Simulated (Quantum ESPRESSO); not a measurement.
BaSrMgH6, space group P3m1 (No. 156):

```
CELL_PARAMETERS angstrom
      5.62127     0.00000     0.00000
     -2.81063     4.86816     0.00000
      0.00000     0.00000     4.39168
ATOMIC_POSITIONS crystal
  Sr 0.66667 0.33333 0.25407
  Ba 0.33333 0.66667 0.73143
  Mg 0.00000 0.00000 0.00309
  H  0.82393 0.64785 0.77173
  H  0.17276 0.34552 0.23207
  H  0.35215 0.17607 0.77173
  H  0.65448 0.82724 0.23207
  H  0.82393 0.17607 0.77173
  H  0.17276 0.82724 0.23207
```
The cell was made here from a computed Materials Project entry: one of 2 Ba replaced by Sr, cell and atoms relaxed (PBE without dispersion, pw.x of a modified build of Quantum ESPRESSO, symmetry kept). The parent is Ba2MgH6 in P-3m1; whether this form has been observed was not checked. The swapped cell is a model, not a known phase. Stability against distortions was not tested.

```
site  Wyckoff letter  site symmetry
----  --------------  -------------
Sr                 a             3m
Ba                 c             3m
Mg                 b             3m
H1                 d              m
H2                 d              m
```

Cores are frozen. Against all-electron runs on small test molecules, this scheme's |Vzz| missed by −3 to +1 % on H. Sr, Ba, Mg had no test against all-electron runs. Spin–orbit coupling is left out, a limit on Ba.

**Question.** Where does symmetry force the field gradient to vanish or to be axial, and what does the PAW reconstruction of the field gradient on a scalar-relativistic PBE ground state (Quantum ESPRESSO, JTH datasets) give?

**Answer.** 
| site | by symmetry | Vzz (a.u.) | η_Q |
|---|---|---|---|
| Sr | axial, η = 0 (an axis of order 3 or more) | -0.239 | 0.00 |
| Ba | axial, η = 0 (an axis of order 3 or more) | -0.588 | 0.00 |
| Mg | axial, η = 0 (an axis of order 3 or more) | 0.096 | 0.00 |
| H1 | η is free | 0.023 | 0.28 |
| H2 | η is free | 0.031 | 0.02 |
